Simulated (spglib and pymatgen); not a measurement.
**Ca$_{2}$MnN$_{3}$: a form to analyse**

Space group Cmce (No. 64); a = 5.457 Å, b = 10.496 Å, c = 11.625 Å, α = 90.00°, β = 90.00°, γ = 90.00°

| atom | site | symmetry | x | y | z |
|---|---|---|---|---|---|
| Ca | 8f | m.. | 0.0000 | 0.4487 | 0.3556 |
| Ca | 8f | m.. | 0.0000 | 0.1394 | 0.4230 |
| Mn | 8f | m.. | 0.0000 | 0.2541 | 0.1609 |
| N | 8f | m.. | 0.0000 | 0.1566 | 0.0387 |
| N | 8f | m.. | 0.0000 | 0.4205 | 0.1344 |
| N | 8e | .2. | 0.2500 | 0.2136 | 0.2500 |

Question: List the strongest reflections for Cu Kα1 radiation (λ = 1.54056 Å).

Answer: Simulated powder pattern, Cu Kα1, λ = 1.54056 Å (kinematic, ideal powder, no thermal factors, no anomalous dispersion; the 30 strongest lines at most, above 1 %, up to 2θ = 90°):

```json
[
 {"2θ (°)": "16.88", "I/Imax (%)": "34", "hkl": "(020)"},
 {"2θ (°)": "22.81", "I/Imax (%)": "7.2", "hkl": "(022)"},
 {"2θ (°)": "23.90", "I/Imax (%)": "19", "hkl": "(112)"},
 {"2θ (°)": "28.61", "I/Imax (%)": "7.5", "hkl": "(023)"},
 {"2θ (°)": "29.50", "I/Imax (%)": "10.0", "hkl": "(113)"},
 {"2θ (°)": "30.74", "I/Imax (%)": "28", "hkl": "(004)"},
 {"2θ (°)": "31.30", "I/Imax (%)": "22", "hkl": "(131)"},
 {"2θ (°)": "32.80", "I/Imax (%)": "89", "hkl": "(200)"},
 {"2θ (°)": "34.10", "I/Imax (%)": "100", "hkl": "(132)"},
 {"2θ (°)": "35.03", "I/Imax (%)": "20", "hkl": "(041)"},
 {"2θ (°)": "36.01", "I/Imax (%)": "42", "hkl": "(114)"},
 {"2θ (°)": "37.58", "I/Imax (%)": "21", "hkl": "(042)"},
 {"2θ (°)": "38.35", "I/Imax (%)": "8.9", "hkl": "(133)"},
 {"2θ (°)": "42.49", "I/Imax (%)": "23", "hkl": "(025)"},
 {"2θ (°)": "43.72", "I/Imax (%)": "10", "hkl": "(134)"},
 {"2θ (°)": "44.07", "I/Imax (%)": "8.8", "hkl": "(223)"},
 {"2θ (°)": "45.56", "I/Imax (%)": "31", "hkl": "(204)"},
 {"2θ (°)": "49.02", "I/Imax (%)": "8.6", "hkl": "(152)"},
 {"2θ (°)": "50.72", "I/Imax (%)": "9.5", "hkl": "(242)"},
 {"2θ (°)": "53.90", "I/Imax (%)": "8.5", "hkl": "(243)"},
 {"2θ (°)": "54.69", "I/Imax (%)": "14", "hkl": "(225)"},
 {"2θ (°)": "58.73", "I/Imax (%)": "7.2", "hkl": "(117)"},
 {"2θ (°)": "59.23", "I/Imax (%)": "9.8", "hkl": "(046)"},
 {"2θ (°)": "59.38", "I/Imax (%)": "18", "hkl": "(332)"},
 {"2θ (°)": "60.65", "I/Imax (%)": "8.3", "hkl": "(314)"},
 {"2θ (°)": "63.64", "I/Imax (%)": "8.4", "hkl": "(261)"},
 {"2θ (°)": "66.59", "I/Imax (%)": "9.4", "hkl": "(172)"},
 {"2θ (°)": "67.20", "I/Imax (%)": "8.9", "hkl": "(118)"},
 {"2θ (°)": "68.75", "I/Imax (%)": "11", "hkl": "(400)"},
 {"2θ (°)": "69.38", "I/Imax (%)": "15", "hkl": "(246)"}
]
```

Structure: Materials Project mp-1029959, relaxed with DFT. By spglib and pymatgen, symprec 0.01 Å.
